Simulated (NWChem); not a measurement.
Molecule: C₃H₅B; SMILES C#CBC

All runs: NWChem. Pople sets run with spherical d functions. All runs use the structure optimised with PBE0/def2-SVP. Ions are spin-unrestricted doublets at the neutral geometry. Hybrids' shares of exact exchange are those that their runs print; pure functionals count as 0. The functionals differ in more than this share.

| row | share of exact exchange | ΔSCF ionisation energy minus −ε(HOMO) (eV) |
|---|---|---|
| PBE/6-31G* | 0.00 | 3.40 |
| B3LYP/6-31G* | 0.20 | 2.61 |
| PBE0/6-31G* | 0.25 | 2.35 |
| M06-2X/6-31G* | 0.54 | withheld |
| Hartree-Fock/6-31G* | 1.00 | -1.42 |

**Question.** Fit a straight line of the last column on the one before it, predict the withheld value, and compare with the run.

**Answer.** 
1. Means of the 4 shown rows: x = 0.362, y = 1.735. Slope Σ(x − x̄)(y − ȳ)/Σ(x − x̄)² = -2.826/0.5769 = -4.899; intercept 3.511.
2. The shown rows scatter about the line by 0.077 (root mean square); the largest residual is -0.11, at PBE/6-31G*.
3. At x = 0.54 (M06-2X/6-31G*; inside the shown range) the line gives 0.87.
4. The run gives 1.37, +0.50 from the line, 6.5 times the scatter. The line crosses zero at a share of 0.72.
